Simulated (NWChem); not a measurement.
|  | SMILES | formula | geometry optimised at |
|---|---|---|---|
| A | O[SiH2][O][GeH3] | GeSiH6O2 | PBE0/def2-SVP |
| B | C(OC)(=C)Cl | C3H5ClO | B3LYP/6-31G* (spherical d) |
| C | [F][Mg][NH2] | MgNH2F | B3LYP/6-31G* (spherical d) |
| D | O=[CH][GeH]([Cl])[Cl] | CH2Cl2GeO | PBE-D3(BJ)/def2-SVP |

Rank by dipole moment, lowest first, as NWChem gives it at MPW1K/def2-SVP. Flexible species stand in one conformer each, which need not be the lowest.

D (0.20 D), A (1.32 D), B (1.67 D), C (2.32 D)
